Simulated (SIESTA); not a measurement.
SIESTA run on HfO2 (I4mm, 3 atoms in the cell): self-consistent single point.

Method: GGA PBE, numerical atomic orbitals TZP, PseudoDojo PBE standard norm-conserving potentials (rewritten from UPF to PSML) run with SIESTA 5.4.2.

```yaml
crystal:
  lattice:
    - [0.00000, 2.53238, 2.53238]
    - [2.53238, 0.00000, 2.53238]
    - [2.53238, 2.53238, 0.00000]
  atoms:
    - { symbol: Hf, position: [0.00987, 0.00987, 0.99013] }
    - { symbol: O, position: [0.25000, 0.25000, 0.25000] }
    - { symbol: O, position: [0.75000, 0.75000, 0.75000] }
```

Reference input (self-consistent single point, DFT, GGA PBE, numerical atomic orbitals TZP, PseudoDojo PBE standard norm-conserving potentials (rewritten from UPF to PSML)): XC.functional = GGA; XC.authors = PBE; potentials = PseudoDojo PBE standard; PAO.BasisSize = TZP; PAO.EnergyShift = 0.005 Ry; MeshCutoff = 350 Ry; kgrid.MonkhorstPack = 4 4 4; OccupationFunction = FD; ElectronicTemperature = 232.09 K; MaxSCFIterations = 150; SCF.Mixer.Method = Broyden; SCF.Mixer.Weight = 0.1. This run's input differs from it in these lines:

```diff
@@ -29,5 +29,5 @@
 %block kgrid.MonkhorstPack
-    4   0   0  0.0
-    0   4   0  0.0
-    0   0   4  0.0
+    4   0   0  0.5
+    0   4   0  0.5
+    0   0   4  0.5
 %endblock kgrid.MonkhorstPack
```

Output (repeated stretches shortened):

```
        iscf     Eharris(eV)        E_KS(eV)     FreeEng(eV)     dDmax    Ef(eV) dHmax(eV)
   scf:    1    -2416.757245    -2433.179578    -2433.179578  1.649742 -2.797027 10.403834
   scf:    2    -2438.974736    -2436.222485    -2436.222485  0.091882 -3.418090  7.566806
   scf:    3    -2440.695182    -2439.978956    -2439.978956  0.338862 -5.249429  0.975230
   scf:    4    -2439.580199    -2439.886991    -2439.886991  0.107641 -5.037727  1.728301
   scf:    5    -2439.989281    -2440.025382    -2440.025382  0.123443 -3.932614  0.460383
   [... 3 lines left out ...]
   scf:    9    -2440.041446    -2440.041407    -2440.041407  0.001296 -5.699684  0.008981
   scf:   10    -2440.041414    -2440.041411    -2440.041411  0.000169 -5.698853  0.005899
   scf:   11    -2440.041415    -2440.041414    -2440.041414  0.000394 -5.696542  0.000507
   scf:   12    -2440.041414    -2440.041414    -2440.041414  0.000016 -5.696580  0.000419
SCF Convergence by DM+H criterion
max |DM_out - DM_in|         :     0.0000160308
max |H_out - H_in|      (eV) :     0.0004186156
SCF cycle converged after 12 iterations

Using DM_out to compute the final energy and forces

siesta: E_KS(eV) =            -2440.0414

siesta: E_KS - E_eggbox =     -2440.0414

siesta: Atomic forces (eV/Ang):
     1    0.000586    0.000586   -0.284953
     2    0.004049    0.004049    0.150274
     3   -0.004606   -0.004606    0.141723
   Tot    0.000030    0.000030    0.007043
   Max    0.284953
   Res    0.117351    sqrt( Sum f_i^2 / 3N )
   Max    0.284953    constrained

Stress tensor Voigt[x,y,z,yz,xz,xy] (kbar):      -59.62      -59.62      -59.68        0.51        0.51        0.50
(Free)E + p*V (eV/cell)    -2438.8325
Target enthalpy (eV/cell)    -2440.0414

   [... lines left out ...]
siesta: FreeEng =     -2440.041414
siesta: Cell volume =         32.480045 Ang**3
siesta:          59.63555648         48.49522927  kBar
   [... lines left out ...]

              0.007
   3  6.566   1.477  -0.141   0.364   1.468   1.474   1.468  -0.450  -0.450
             -0.450   0.594   0.588   0.594   0.005   0.005   0.007   0.005

              0.007

mulliken: Qtot =       24.000

Mulliken Atomic Populations:
Atom #   charge [q] valence [e]  Species
     1     1.131737   10.868263  Hf
     2    -0.565586    6.565586  O
     3    -0.566151    6.566151  O
 Total     0.000000
```

The run converged in 12 iterations. Against the reference run the free energy drops by 1.6 meV/atom, the pressure moves little (6.00 to 5.96 GPa), the largest force hardly changes (0.280 to 0.285 eV/Å) and the gap on the mesh goes from 3.675 to 4.320 eV.

The starting cell has typed, rounded lattice constants, without a prior relaxation at this level. Its lattice was rescaled by up to half a per cent. One atom was moved a little off its site on purpose. Spin-orbit coupling is off. Values carry the incompleteness of an atom-centred basis. Another mesh or the band path of this cell gives a smaller gap, so this value is not converged in the mesh.
